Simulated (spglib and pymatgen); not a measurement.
Simulated powder pattern, Fe Kα, λ = 1.93735 Å (kinematic, ideal powder, no thermal factors, no anomalous dispersion; the 14 strongest lines at most, above 1 %, up to 2θ = 90°):

| 2θ (°) | I/Imax (%) |
|---|---|
| 12.28 | 100 |
| 20.32 | 19 |
| 24.71 | 22 |
| 29.64 | 61 |
| 32.88 | 11 |
| 34.94 | 26 |
| 36.82 | 53 |
| 41.00 | 35 |
| 41.31 | 52 |
| 43.50 | 37 |
| 58.27 | 27 |
| 60.93 | 23 |
| 65.93 | 21 |
| 67.13 | 16 |

Problem. Pick the candidate that matches the pattern.
A) Dy2SeOF2, P6₃/m (No. 176), a = b = 13.4310 Å, c = 3.7421 Å, α = β = 90.00°, γ = 120.00°
B) Gd3Se4O12F, P6₃mc (No. 186), a = b = 10.4572 Å, c = 6.9077 Å, α = β = 90.00°, γ = 120.00°
C) Tb2SeOF2, P6₃/m (No. 176), a = b = 13.3635 Å, c = 3.7398 Å, α = β = 90.00°, γ = 120.00°
D) Sm2SeOF2, P6₃/m (No. 176), a = b = 13.7302 Å, c = 3.8498 Å, α = β = 90.00°, γ = 120.00°

Solution. B, Gd3Se4O12F, P6₃mc (No. 186), a = b = 10.4572 Å, c = 6.9077 Å, α = β = 90.00°, γ = 120.00°

Other candidates: Sm2SeOF2, DFT-relaxed, Materials Project mp-1194932; Tb2SeOF2, DFT-relaxed, Materials Project mp-1195159; Dy2SeOF2, DFT-relaxed, Materials Project mp-1194579.

Structure: Materials Project mp-559447, relaxed with DFT. (spglib and pymatgen; tolerance 0.01 Å.)
